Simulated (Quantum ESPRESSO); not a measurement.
Field gradients of Cs₂KYI₆ from the PAW reconstruction of the field gradient on a scalar-relativistic PBE ground state (a modified build of Quantum ESPRESSO, JTH datasets). The input of pw.x:

```
&CONTROL
  calculation = 'scf'
  prefix = 'x'
  pseudo_dir = './pseudo'
  outdir = './out'
  tprnfor = .true.
/
&SYSTEM
  ibrav = 0
  nat = 10
  ntyp = 4
  ecutwfc = 40
  ecutrho = 160
  occupations = 'fixed'
  nbnd = 44
/
&ELECTRONS
  conv_thr = 1e-11
/
ATOMIC_SPECIES
K 39.098 K.GGA_PBE-JTH.UPF
Cs 132.905 Cs.GGA_PBE-JTH.UPF
Y 88.906 Y.GGA_PBE-JTH.UPF
I 126.904 I.GGA_PBE-JTH.UPF
CELL_PARAMETERS angstrom
    0.000000000000     6.410575000000     6.410575000000
    6.410575000000     0.000000000000     6.410575000000
    6.410575000000     6.410575000000     0.000000000000
ATOMIC_POSITIONS crystal
K      0.500000000000     0.500000000000     0.500000000000
Cs     0.750000000000     0.750000000000     0.750000000000
Cs     0.250000000000     0.250000000000     0.250000000000
Y      0.000000000000     0.000000000000     0.000000000000
I      0.763970000000     0.236030000000     0.236030000000
I      0.236030000000     0.763970000000     0.763970000000
I      0.236030000000     0.763970000000     0.236030000000
I      0.763970000000     0.236030000000     0.763970000000
I      0.236030000000     0.236030000000     0.763970000000
I      0.763970000000     0.763970000000     0.236030000000
K_POINTS automatic
3 3 3 0 0 0
```
The cell comes from the Materials Project (a computed structure). It is Cs2KYI6 in Fm-3m; whether this form has been observed was not checked. Stability against distortions was not tested. The run has no spin polarisation.

Vzz is the sum of three terms, each taken along its main axis: the smooth valence density, the ions (nucleus and frozen core) with the augmentation charges of all other spheres, and the all-electron minus smooth density in the atom's own sphere. The split hangs on the datasets.  Cores are frozen. I had no test against all-electron runs. Spin–orbit coupling is left out, a limit on I.

| site | smooth valence density | ions and other spheres | own sphere | Vzz (a.u.) |
|---|---|---|---|---|
| I (atoms 5, 6, 7, 8, 9, 10) | -0.155 | 0.171 | … | … |

Task: Some entries are withheld; supply them.

Result: 
- I (atoms 5, 6, 7, 8, 9, 10), own sphere: 1.494
- I (atoms 5, 6, 7, 8, 9, 10), Vzz (a.u.): 1.510
